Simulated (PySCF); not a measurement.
Gas-phase reaction: 4 CF3 → 2 C2F5 + F2

Energies from PySCF, thermal terms from the rigid-rotor harmonic-oscillator model, ideal gas at 1 bar. † marks an energy on the PBE0/def2-TZVP geometry and frequencies. MP2 freezes the core. Open shells (unrestricted): CF3 (multiplicity 2), C2F5 (multiplicity 2); the rest are closed-shell singlets. C2F5: computed as isolated molecules; such fragments, hydroxides, amides, oligomers or adducts are transient or little studied in the gas. MP2 isn't extrapolated to the basis-set limit.

HF/def2-TZVP† gives ΔH°(298 K) = 267 kJ.

Task: What do LDA/def2-TZVP†, ωB97X-V/def2-TZVP†, MP2/def2-TZVPP† give?

Result: LDA/def2-TZVP†: 43 kJ; ωB97X-V/def2-TZVP†: 81 kJ; MP2/def2-TZVPP†: 106 kJ. For scale, ΔH°(298 K) is 267 kJ at this level, 69 kJ at ωB97M-V/def2-TZVP†, and runs from 43 to 267 kJ over the 18 levels computed.
